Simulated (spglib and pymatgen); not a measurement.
Eu₂Si₃Au in P-6m2

Space group P-6m2 (No. 187); a = 4.2249 Å, b = 4.2249 Å, c = 8.8740 Å, α = 90.00°, β = 90.00°, γ = 120.00°

```tsv
atom	site	symmetry	x	y	z
Eu	2h	3m.	0.3333	0.6667	0.2479
Si	1f	-6m2	0.6667	0.3333	0.5000
Si	1a	-6m2	0.0000	0.0000	0.0000
Si	1b	-6m2	0.0000	0.0000	0.5000
Au	1e	-6m2	0.6667	0.3333	0.0000
```

Q: Expand the sites to the full conventional cell.

A: 6 atoms, in fractional coordinates:

| atom | x | y | z |
|---|---|---|---|
| Eu | 0.3333 | 0.6667 | 0.2479 |
| Eu | 0.3333 | 0.6667 | 0.7521 |
| Si | 0.6667 | 0.3333 | 0.5000 |
| Si | 0.0000 | 0.0000 | 0.0000 |
| Si | 0.0000 | 0.0000 | 0.5000 |
| Au | 0.6667 | 0.3333 | 0.0000 |

Coordinates from mp-1225441 of the Materials Project (computed, not measured). Analysis: spglib and pymatgen, 0.01 Å.
